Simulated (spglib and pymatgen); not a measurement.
## Ho5Sb3 in P6₃/mcm

Space group P6₃/mcm (No. 193); a = b = 8.9029 Å, c = 6.2683 Å, α = β = 90.00°, γ = 120.00°

```json
[
 {"atom": "Ho", "site": "4d", "symmetry": "3.2", "x": "0.3333", "y": "0.6667", "z": "0.0000"},
 {"atom": "Ho", "site": "6g", "symmetry": "m2m", "x": "0.2476", "y": "0.2476", "z": "0.7500"},
 {"atom": "Sb", "site": "6g", "symmetry": "m2m", "x": "0.3878", "y": "0.3878", "z": "0.2500"}
]
```

In the conventional cell, repeated periodically, the Ho atom at (0.2476, 0.2476, 0.7500) of the first cell is replaced by Sc; no atom relaxes.

Question: Give the symmetry of the changed crystal and its independent sites.

Answer: Orthorhombic, point group mm2 (order 4, from 24), Pearson symbol oS32. Geometry alone; nothing is said of energy. Sites in one of the equivalent settings:

Space group Amm2 (No. 38); a = 6.268 Å, b = 15.420 Å, c = 8.903 Å, α = 90.00°, β = 90.00°, γ = 90.00°

| atom | site | symmetry | x | y | z |
|---|---|---|---|---|---|
| Ho | 8f | 1 | 0.2500 | 0.3333 | 0.0000 |
| Ho | 4e | m.. | 0.5000 | 0.3762 | 0.3762 |
| Ho | 4d | m.. | 0.0000 | 0.1238 | 0.1238 |
| Ho | 2a | mm2 | 0.0000 | 0.0000 | 0.7524 |
| Sc | 2b | mm2 | 0.5000 | 0.5000 | 0.7476 |
| Sb | 4e | m.. | 0.5000 | 0.1939 | 0.1939 |
| Sb | 4d | m.. | 0.0000 | 0.3061 | 0.3061 |
| Sb | 2a | mm2 | 0.0000 | 0.0000 | 0.3878 |
| Sb | 2b | mm2 | 0.5000 | 0.5000 | 0.1122 |

Structure: Materials Project mp-2681, relaxed with DFT. Analysis: spglib and pymatgen, 0.01 Å.
